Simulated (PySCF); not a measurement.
Si(H)2(OH)(OEt) (C2H8O2Si), SMILES O[SiH2]OCC. Geometry: PBE-D3(BJ)/def2-SVP. The values are those of a single conformer.

Computed equilibrium geometry at PBE-D3(BJ)/def2-SVP (PySCF confirms it by a frequency run) as Cartesian coordinates in Å (one conformer of several):
```xyz
13

Si     1.0579     0.1029     0.8030
O      2.2109     0.3810    -0.3847
O     -0.3926    -0.4848     0.2043
C     -1.2593     0.2896    -0.6216
C     -2.6080    -0.4013    -0.7268
H      0.8575     1.4493     1.4322
H      1.4940    -0.9541     1.7728
H      2.5461    -0.4219    -0.8209
H     -0.8085     0.4144    -1.6339
H     -1.3835     1.3165    -0.2001
H     -3.2952     0.1766    -1.3772
H     -2.4913    -1.4170    -1.1547
H     -3.0730    -0.5032     0.2741
```
Charge 0, spin multiplicity 1.
